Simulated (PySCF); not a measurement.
Ga(F)2(Me)(OH2) (CH5F2GaO), SMILES O.[CH3][Ga]([F])[F] (of its parts, which are bonded in the computed structure), neutral, multiplicity 1.

Coordinates come from a B3LYP-D3(BJ)/def2-SVP optimisation. The structure was generated by enumeration; whether it is a known compound was not checked.

Method: PySCF with TDA-ωB97X/def2-SVPD.

Vertical excitations. The molecule is in vacuum. State labels are in the subgroup Cs.

Computed UV-visible absorptions:
```
state  symmetry  energy (eV)  λ (nm)      f                                                               main pairs
-----  --------  -----------  ------  -----  -----------------------------------------------------------------------
S1           A'         8.28     150  0.328                                                           HOMO→LUMO 78 %
S2           A'         8.92     139  0.060                                       HOMO→LUMO+1 52 %, HOMO→LUMO+2 30 %
S3           A"         9.09     136  0.020                                                         HOMO−1→LUMO 68 %
S4           A'         9.17     135  0.162                                                         HOMO−2→LUMO 76 %
S5           A"         9.26     134  0.002                                                         HOMO−3→LUMO 71 %
S6           A'         9.55     130  0.005                      HOMO−4→LUMO 49 %, HOMO→LUMO+2 20 %, HOMO→LUMO+1 8 %
S7           A"         9.89     125  0.130                   HOMO→LUMO+3 48 %, HOMO−5→LUMO 14 %, HOMO−3→LUMO+1 11 %
S8           A'         9.90     125  0.004                   HOMO−2→LUMO+1 39 %, HOMO−8→LUMO 16 %, HOMO−6→LUMO 13 %
S9           A"        10.04     123  0.000                                   HOMO−1→LUMO+1 67 %, HOMO−1→LUMO+2 11 %
S10          A'        10.11     123  0.008  HOMO→LUMO+2 35 %, HOMO−4→LUMO 16 %, HOMO→LUMO+1 13 %, HOMO−2→LUMO+1 6 %
T1           A'         7.42     167      0                       HOMO→LUMO 62 %, HOMO→LUMO+4 19 %, HOMO→LUMO+1 12 %
T2           A'         8.39     148      0      HOMO→LUMO+1 43 %, HOMO→LUMO+2 27 %, HOMO→LUMO+10 9 %, HOMO→LUMO 8 %
T3           A'         8.71     142      0                                                         HOMO−2→LUMO 64 %
T4           A"         8.79     141      0                                     HOMO−1→LUMO 62 %, HOMO−1→LUMO+4 12 %
```
Triplets are in the Tamm–Dancoff approximation.
